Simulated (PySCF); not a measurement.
Gas-phase reaction: 3 SnH₂Cl₂ + SnBr₄ = 2 SnHCl + 2 SnCl₂ + 4 HBr

Energies from PySCF, thermal terms from the rigid-rotor harmonic-oscillator model, ideal gas at 1 bar. † marks an energy on the PBE0/def2-TZVP geometry and frequencies. MP2 freezes the core. All species are closed-shell singlets. B3LYP is the form with VWN-RPA correlation. Sn: scalar-relativistic def2 core potential, no spin-orbit coupling. Br: all electrons, no relativistic terms. SnH₂Cl₂, SnHCl: computed as isolated molecules; such fragments, hydroxides, amides, oligomers or adducts are transient or little studied in the gas. MP2 isn't extrapolated to the basis-set limit.

PBE/def2-TZVP† gives ΔH°(298 K) = 264 kJ.

Question: What do MP2/def2-SVP†, ωB97X-V/def2-TZVP†, B3LYP/def2-TZVP† give?

Answer: MP2/def2-SVP†: 414 kJ; ωB97X-V/def2-TZVP†: 392 kJ; B3LYP/def2-TZVP†: 221 kJ. For scale, ΔH°(298 K) is 264 kJ at this level, 355 kJ at ωB97M-V/def2-TZVP†, and runs from -163 to 414 kJ over the 17 levels computed.
